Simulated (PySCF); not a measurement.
Gas-phase reaction: SnH₂F₂ + HF = SnF₃ + 3 H

Energies from PySCF, thermal terms from the rigid-rotor harmonic-oscillator model, ideal gas at 1 bar. † marks an energy on the PBE0/def2-TZVP geometry and frequencies. MP2 freezes the core. Open shells (unrestricted): SnF₃ (multiplicity 2), H (multiplicity 2); the rest are closed-shell singlets. B3LYP is the form with VWN-RPA correlation. Sn: scalar-relativistic def2 core potential, no spin-orbit coupling. SnH₂F₂, SnF₃: computed as isolated molecules; such fragments, hydroxides, amides, oligomers or adducts are transient or little studied in the gas. MP2 isn't extrapolated to the basis-set limit; its ΔH°(298 K) is 635.3 kJ in def2-SVP and 675.1 kJ in def2-TZVPP. The harmonic model lacks anharmonicity and excited electronic states, which grow with temperature; levels with a mode under 35 cm⁻¹ are left out.

ΔH° and ΔS° at 298 K: B3LYP/def2-TZVP† 684 kJ, 194 J/K; BLYP/def2-TZVP† 656 kJ, 194 J/K; HF/def2-TZVP† 529 kJ, 194 J/K; M06-2X/def2-TZVP† 667 kJ, 194 J/K; MP2/def2-SVP† 635 kJ, 194 J/K; PBE/def2-TZVP† 645 kJ, 194 J/K.

Question: With the heat capacities included, give log10 K (1 bar) at 600, 1200, 1600, 1800, 2000 K from B3LYP/def2-TZVP†, BLYP/def2-TZVP†, HF/def2-TZVP†, M06-2X/def2-TZVP†, MP2/def2-SVP†, PBE/def2-TZVP†.

Answer: 
| T (K) | B3LYP/def2-TZVP† | BLYP/def2-TZVP† | HF/def2-TZVP† | M06-2X/def2-TZVP† | MP2/def2-SVP† | PBE/def2-TZVP† |
|---|---|---|---|---|---|---|
| 600 | -49.1 | -46.6 | -35.6 | -47.6 | -44.8 | -45.6 |
| 1200 | -18.7 | -17.5 | -12.0 | -18.0 | -16.6 | -17.0 |
| 1600 | -11.0 | -10.1 | -6.0 | -10.5 | -9.4 | -9.7 |
| 1800 | -8.4 | -7.6 | -4.0 | -7.9 | -7.0 | -7.3 |
| 2000 | -6.4 | -5.6 | -2.3 | -5.9 | -5.1 | -5.3 |
